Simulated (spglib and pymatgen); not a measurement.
# V₅Ge₃ structure problem

Input:

```
CELL_PARAMETERS angstrom
      7.26521     0.00000     0.00000
     -3.63260     6.29186     0.00000
      0.00000     0.00000     4.94767
ATOMIC_POSITIONS crystal
  V  0.74889 0.00000 0.75000
  V  0.25111 0.00000 0.25000
  V  0.74889 0.74889 0.25000
  V  0.25111 0.25111 0.75000
  V  0.00000 0.74889 0.75000
  V  0.00000 0.25111 0.25000
  V  0.33333 0.66667 0.00000
  V  0.66667 0.33333 0.00000
  V  0.66667 0.33333 0.50000
  V  0.33333 0.66667 0.50000
  Ge 0.38918 0.00000 0.75000
  Ge 0.61082 0.00000 0.25000
  Ge 0.38918 0.38918 0.25000
  Ge 0.61082 0.61082 0.75000
  Ge 0.00000 0.38918 0.75000
  Ge 0.00000 0.61082 0.25000
```

Q: Find the space group, the conventional cell and the occupied Wyckoff positions.

A: Hexagonal, point group 6/mmm, Pearson symbol hP16; the primitive cell holds 16 atoms. Sites, in one of the equivalent choices of origin:

Space group P6₃/mcm (No. 193); a = b = 7.2652 Å, c = 4.9477 Å, α = β = 90.00°, γ = 120.00°

| atom | site | symmetry | x | y | z |
|---|---|---|---|---|---|
| V | 6g | m2m | 0.2511 | 0.2511 | 0.7500 |
| V | 4d | 3.2 | 0.3333 | 0.6667 | 0.0000 |
| Ge | 6g | m2m | 0.3892 | 0.3892 | 0.2500 |

Structure: Materials Project mp-20916, relaxed with DFT. (spglib and pymatgen; tolerance 0.01 Å.)
